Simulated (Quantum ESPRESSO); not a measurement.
Field gradients of Cs₂NaAlH₆ from PBE PAW (JTH datasets; density from pw.x of a modified build of Quantum ESPRESSO, gradients reconstructed from it by a script). The input of pw.x:

```
&CONTROL
  calculation = 'scf'
  prefix = 'x'
  pseudo_dir = './pseudo'
  outdir = './out'
  tprnfor = .true.
/
&SYSTEM
  ibrav = 0
  nat = 10
  ntyp = 4
  ecutwfc = 60
  ecutrho = 240
  occupations = 'fixed'
  nbnd = 22
/
&ELECTRONS
  conv_thr = 1e-11
/
ATOMIC_SPECIES
Cs 132.905 Cs.GGA_PBE-JTH.UPF
Na 22.990 Na.GGA_PBE-JTH.UPF
Al 26.982 Al.GGA_PBE-JTH.UPF
H 1.008 H.GGA_PBE-JTH.UPF
CELL_PARAMETERS angstrom
    0.000000000000     4.312960000000     4.312960000000
    4.312960000000     0.000000000000     4.312960000000
    4.312960000000     4.312960000000     0.000000000000
ATOMIC_POSITIONS crystal
Cs     0.250000000000     0.250000000000     0.250000000000
Cs     0.750000000000     0.750000000000     0.750000000000
Na     0.500000000000     0.500000000000     0.500000000000
Al     0.000000000000     0.000000000000     0.000000000000
H      0.208760000000     0.791240000000     0.791240000000
H      0.791240000000     0.208760000000     0.208760000000
H      0.791240000000     0.208760000000     0.791240000000
H      0.208760000000     0.791240000000     0.208760000000
H      0.791240000000     0.791240000000     0.208760000000
H      0.208760000000     0.208760000000     0.791240000000
K_POINTS automatic
5 5 5 0 0 0
```
The cell comes from the Materials Project (a computed structure). It is Cs2NaAlH6 in Fm-3m; whether this form has been observed was not checked. Stability against distortions was not tested.

Vzz is the sum of three terms, each taken along its main axis: the smooth valence density, the ions (nucleus and frozen core) with the augmentation charges of all other spheres, and the all-electron minus smooth density in the atom's own sphere. The split hangs on the datasets.  Cores are frozen. Against all-electron runs on small test molecules, this scheme's |Vzz| missed by −3 to +1 % on H.

| site | smooth valence density | ions and other spheres | own sphere | Vzz (a.u.) |
|---|---|---|---|---|
| H (atoms 5, 6, 7, 8, 9, 10) | -0.066 | 0.120 | … | … |

Task: Some entries are withheld; supply them.

Result: 
- H (atoms 5, 6, 7, 8, 9, 10), own sphere: 0.000
- H (atoms 5, 6, 7, 8, 9, 10), Vzz (a.u.): 0.053
